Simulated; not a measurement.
Worked example: self-consistent single point of NaHF2 (C2, 4 atoms in the cell) in the unnamed code.

Computed with HSE06, default PAW files made with PBE (plane waves; the unnamed code).

```xyz
4
Lattice="2.6340 -2.4923 0.0000 2.6340 2.4923 0.0000 -0.4542 0.0000 3.2112" Properties=species:S:1:pos:R:3 pbc="T T T"
Na     2.6340    -1.4020     0.0000
H      2.4070     1.9831     1.6056
F      0.8522    -0.3148     1.9617
F      3.9617    -0.3148     1.2495
```

Reference input (self-consistent single point, DFT, HSE06, plane waves, default PAW files made with PBE): basis.ecutwfc = 420 eV; kpoints.mp_grid.grid = 5 5 6; hamiltonian.xc = hse06; hamiltonian.pseudopotentials = {kind: paw} (the program's default PAW files); scf.occupations.method = fermi_dirac; scf.occupations.width = 0.05 eV. This run's input differs from it in these lines:

Input for the unnamed code:
```diff
@@ -13,3 +13,3 @@
 kpoints:
-  mp_grid: { grid: [5, 5, 6] }
+  mp_grid: { grid: [4, 4, 5] }
 hamiltonian:
```

The program printed (abridged):

```
   [... inner SCF lines left out ...]
SCF 1 stopped early in 2 iterations: F = -3121.841375 eV  dr2 = 9.30e-5
Functional: x = pbe(κ = 0.804, μ = 0.2195149727645171) + 0.25 (exact − pbe) at short range (hse, ω = 0.20786987370883472 Å⁻¹), c = pbe(β = 0.06672455060314922); HSE06 as pw.x's `hse` composes it (authors' and Libxc's form: `xc: wpbeh`)
Exchange kernel: α = 0.2500, screened, ω = 0.2079 Å⁻¹, Wigner–Seitz truncation, v(0) = 1027.2347 eV·Å³, q-mesh 4×4×5, nearest image of the exchange supercell L = 14.51 Å, pair-density grid 20×20×18, without the augmentation charges, whose exchange [...]
SCF 2 stopped early in 6 iterations: F = -3121.665392 eV  dr2 = 1.99e-7
hybrid outer 1: dexx = +6.045e-3 eV, tail = 1.27e-5 eV
Exchange kernel: α = 0.2500, screened, ω = 0.2079 Å⁻¹, Wigner–Seitz truncation, v(0) = 1027.2347 eV·Å³, q-mesh 4×4×5, nearest image of the exchange supercell L = 14.51 Å, pair-density grid 20×20×18, without the augmentation charges, whose exchange [...]
SCF 3 converged in 4 iterations: F = -3121.665497 eV  dr2 = 7.12e-10
hybrid outer 2: dexx = +2.042e-7 eV, tail = 8.28e-9 eV, Δε = 2.26e-3 eV (about 6.59e-5 eV left of the loop's levels), ΔF = 4.11e-3 eV/Å (tail 5.12e-4)
hybrid SCF converged: 2 outer / 10 inner (+2 warm-up), last move |dexx| = 2.04e-7 eV, tail = 8.28e-9 eV
Stability not checked (fock_operator)
Free energy (F): -3121.665497 eV
Frozen-core exchange: fock
Internal energy: -3121.665497 eV  (E = F + TS)
E sigma→0 (E₀):  -3121.665497 eV
Fermi energy:    2.455045 eV
--- Forces (eV/Å), atoms counted from 1 ---
  atom   1  Na     0.00000000     0.04174707     0.00000000
  atom   2  H      0.00000000     0.25353545     0.00000000
  atom   3  F     -0.81520886    -0.14750192    -0.22649076
  atom   4  F      0.81520886    -0.14750192     0.22649076
--- Stress (GPa, compression-positive) ---
       -2.866115       0.000000       0.180541
        0.000000       9.680305       0.000000
        0.180541       0.000000       3.365798
  P = ⅓ Tr σ = 3.3933 GPa (33.933 kbar)
  The stress holds the Pulay correction. Without it, at fixed plane waves, as pw.x and ABINIT print it: P = 3.0808 GPa
```

The run converged, with 12 iterations in all over 3 SCF loops. Against the reference run the free energy is nearly the same (within 1 meV/atom), the pressure moves little (3.40 to 3.39 GPa), the largest force stays at 0.859 eV/Å and the gap on the mesh goes from 8.748 to 8.709 eV.

The starting cell comes from a database of computed structures (which also holds hypothetical and non-ambient phases and stackings), without a prior relaxation at this level. Its lattice was rescaled by a random factor within 2.5 % of one. With a pressure of about 3 GPa the cell is away from its equilibrium volume at this level. The unnamed code's pressure includes its estimate of the finite-basis (Pulay) stress.

Cost on one core of a shared machine: roughly 40 s.
